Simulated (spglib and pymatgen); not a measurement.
**TiCo$_{2}$: one structure**

This cell was written in a non-standard basis with a shifted origin.

```yaml
crystal:
  lattice:
    - [-2.36684, 4.09949, 0.00000]
    - [4.73368, 0.00000, 0.00000]
    - [0.00000, 0.00000, -15.39210]
  atoms:
    - { symbol: Co, position: [0.86875, 0.05600, 0.18207] }
    - { symbol: Co, position: [0.70476, 0.71999, 0.43207] }
    - { symbol: Co, position: [0.20208, 0.22266, 0.80752] }
    - { symbol: Co, position: [0.20208, 0.22266, 0.05662] }
    - { symbol: Co, position: [0.03275, 0.88399, 0.93207] }
    - { symbol: Co, position: [0.53542, 0.88933, 0.55662] }
    - { symbol: Co, position: [0.36875, 0.55600, 0.18207] }
    - { symbol: Co, position: [0.86875, 0.05600, 0.68207] }
    - { symbol: Co, position: [0.19674, 0.71999, 0.43207] }
    - { symbol: Co, position: [0.36875, 0.05600, 0.18207] }
    - { symbol: Co, position: [0.70476, 0.22801, 0.43207] }
    - { symbol: Co, position: [0.03275, 0.39200, 0.93207] }
    - { symbol: Co, position: [0.36875, 0.05600, 0.68207] }
    - { symbol: Co, position: [0.54076, 0.39200, 0.93207] }
    - { symbol: Co, position: [0.36875, 0.55600, 0.68207] }
    - { symbol: Co, position: [0.53542, 0.88933, 0.30752] }
    - { symbol: Ti, position: [0.20208, 0.22266, 0.33734] }
    - { symbol: Ti, position: [0.86875, 0.55600, 0.58776] }
    - { symbol: Ti, position: [0.53542, 0.88933, 0.02680] }
    - { symbol: Ti, position: [0.86875, 0.55600, 0.77638] }
    - { symbol: Ti, position: [0.86875, 0.55600, 0.08776] }
    - { symbol: Ti, position: [0.20208, 0.22266, 0.52680] }
    - { symbol: Ti, position: [0.86875, 0.55600, 0.27638] }
    - { symbol: Ti, position: [0.53542, 0.88933, 0.83734] }
```

Task: Find the space group, the conventional cell and the occupied Wyckoff positions.

Result: Hexagonal, point group 6/mmm, Pearson symbol hP24; the primitive cell holds 24 atoms. Sites, in one of the equivalent choices of origin:

Space group P6₃/mmc (No. 194); a = 4.734 Å, b = 4.734 Å, c = 15.392 Å, α = 90.00°, β = 90.00°, γ = 120.00°

```tsv
atom	site	symmetry	x	y	z
Ti	4e	3m.	0.0000	0.0000	0.0943
Ti	4f	3m.	0.6667	0.3333	0.1553
Co	4f	3m.	0.3333	0.6667	0.1254
Co	6g	.2/m.	0.5000	0.5000	0.5000
Co	6h	mm2	0.1640	0.3280	0.2500
```

Structure: Materials Project mp-1191422, relaxed with DFT. (spglib and pymatgen; tolerance 0.01 Å.)
